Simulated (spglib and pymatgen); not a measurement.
The cell below is in an arbitrary setting: basis, origin, orientation and order of atoms are not standard.

```cif
data_Ba4La8O16
_chemical_formula_sum 'Ba4 La8 O16'
_space_group_name_H-M_alt 'P 1'
_space_group_IT_number 1
_cell_length_a 13.19418
_cell_length_b 3.70076
_cell_length_c 17.01613
_cell_angle_alpha 77.439
_cell_angle_beta 140.841
_cell_angle_gamma 106.289
loop_
_space_group_symop_operation_xyz
  'x, y, z'
loop_
_atom_site_label
_atom_site_type_symbol
_atom_site_fract_x
_atom_site_fract_y
_atom_site_fract_z
_atom_site_occupancy
Ba1 Ba 0.23770 0.82530 0.02155 1
Ba2 Ba 0.03070 0.61830 0.52155 1
Ba3 Ba 0.53070 0.61830 0.52155 1
Ba4 Ba 0.73770 0.82530 0.02155 1
La1 La 0.94028 0.86003 0.68940 1
La2 La 0.16382 0.58357 0.18940 1
La3 La 0.10458 0.86003 0.35370 1
La4 La 0.59488 0.35765 0.34638 1
La5 La 0.32812 0.58357 0.85370 1
La6 La 0.67352 0.08595 0.19672 1
La7 La 0.44522 0.35765 0.69672 1
La8 La 0.82318 0.08595 0.84638 1
O1 O 0.40421 0.75474 0.75862 1
O2 O 0.27988 0.04853 0.34050 1
O3 O 0.52400 0.14867 0.98448 1
O4 O 0.17026 0.29493 0.48448 1
O5 O 0.74440 0.29493 0.55862 1
O6 O 0.12642 0.39507 0.84050 1
O7 O 0.86419 0.68886 0.78448 1
O8 O 0.83833 0.68886 0.25862 1
O9 O 0.14198 0.04853 0.70260 1
O10 O 0.98852 0.39507 0.20260 1
O11 O 0.52594 0.98875 0.64634 1
O12 O 0.77636 0.98875 0.39676 1
O13 O 0.09814 0.14867 0.05862 1
O14 O 0.43007 0.75474 0.28448 1
O15 O 0.74246 0.45485 0.89676 1
O16 O 0.49204 0.45485 0.14634 1
```

Q: Reduce this cell to its standard setting and name the space group.

A: Orthorhombic, point group mmm, Pearson symbol oP28; the primitive cell holds 28 atoms. Sites, in one of the equivalent choices of origin:

Space group Pnma (No. 62); a = 10.745 Å, b = 3.701 Å, c = 12.665 Å, α = 90.00°, β = 90.00°, γ = 90.00°

```tsv
atom	site	symmetry	x	y	z
Ba	4c	.m.	0.2500	0.2500	0.1465
La	4c	.m.	0.0748	0.7500	0.3858
La	4c	.m.	0.4179	0.2500	0.3882
O	4c	.m.	0.0129	0.2500	0.2829
O	4c	.m.	0.0690	0.7500	0.0767
O	4c	.m.	0.1252	0.2500	0.5170
O	4c	.m.	0.2129	0.2500	0.8231
```

The structure is the DFT-relaxed one (GGA, GGA+U or r2SCAN) of Materials Project entry mp-752656. Worked out with spglib and pymatgen to 0.01 Å.
